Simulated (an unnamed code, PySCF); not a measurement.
Process, species as SMILES: CCC=O + H+ → CCC=[OH+]
Each molecule is optimised on its own at B3LYP-D3(BJ)/def2-TZVP (unnamed code), one conformer each, not searched for the lowest.

Quantity: proton affinity (0 K, with B3LYP-D3(BJ) harmonic zero-point energies from PySCF), positive where the reaction releases energy, in kcal/mol. Cores are frozen in the correlated levels unless marked. Spin-orbit coupling is left out. Non-relativistic. Basis-set limits of correlation are two-point, X^-3; Hartree-Fock from the larger set. The bracket is a focal-point correction in the basis named.

```
level                                                     program  proton affinity (kcal/mol)
-------------------------------------------------  --------------  --------------------------
HF/6-31G                                                  unnamed                       186.8
HF/def2-TZVPD                                               PySCF                       192.2
SVWN5/def2-TZVPD                                          unnamed                       184.3
PBE-D3(BJ)/def2-TZVPD                             unnamed + dftd3                       188.2
r2SCAN/def2-TZVPD                                         unnamed                       189.1
PBE0/def2-SVP                                             unnamed                       189.1
PBE0-D3(BJ)/def2-TZVPD                            unnamed + dftd3                       189.6
PBE0/def2-TZVP                                            unnamed                       189.1
TPSSh-D4/def2-TZVPD                                 PySCF + dftd4                       189.5
TPSSh/def2-TZVPD                                            PySCF                       189.8
HSE06-D4/def2-TZVPD                               unnamed + dftd4                       189.1
CAM-B3LYP-D4/def2-TZVPD                           unnamed + dftd4                       186.2
LC-wPBE/def2-TZVPD                                        unnamed                       189.1
PBE-QIDH/def2-TZVPD                                       unnamed                       187.9
RPA@PBE/cc-pVQZ                                           unnamed                       189.9
MP2/6-31G*                                                unnamed                       181.9
SCS-MP2/cc-pVTZ                                           unnamed                       187.1
CCSD/STO-3G                                               unnamed                       226.7
CCSD(T)/cc-pwCVTZ                                         unnamed                       188.1
CCSD(T) with core electrons/cc-pwCVTZ                     unnamed                       188.1
RI-MP2/CBS(cc-pVTZ,cc-pVQZ)+[CCSD(T)-MP2]/cc-pVTZ         unnamed                       186.9
```
